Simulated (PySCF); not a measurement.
Gas-phase reaction: 3 O2 + 6 SiH3 ⇌ 3 H3SiOH + (H2SiO)3

Computed with PySCF and rigid-rotor harmonic-oscillator thermochemistry at 1 bar. † marks an energy on the PBE0/def2-TZVP geometry and frequencies; other levels use their own. MP2 and CCSD(T) freeze the core. 6-31G* has spherical d functions here. Open shells (unrestricted): O2 (multiplicity 3), SiH3 (multiplicity 2); the rest are closed-shell singlets. H3SiOH, (H2SiO)3: computed as isolated molecules; such fragments, hydroxides, amides, oligomers or adducts are transient or little studied in the gas. MP2 isn't extrapolated to the basis-set limit. CCSD(T) isn't extrapolated to the basis-set limit.

```csv
level,"ΔH°(298 K), kJ"
BLYP/def2-TZVP†,-2857
CCSD(T)/def2-SVP†,-2838
HF/6-31G*,…
MP2/def2-TZVPP†,-3271
LDA/def2-TZVP†,…
```

Question: Fill in the missing entries.

Answer: 
- HF/6-31G*, ΔH°(298 K), kJ: -2595
- LDA/def2-TZVP†, ΔH°(298 K), kJ: -3236
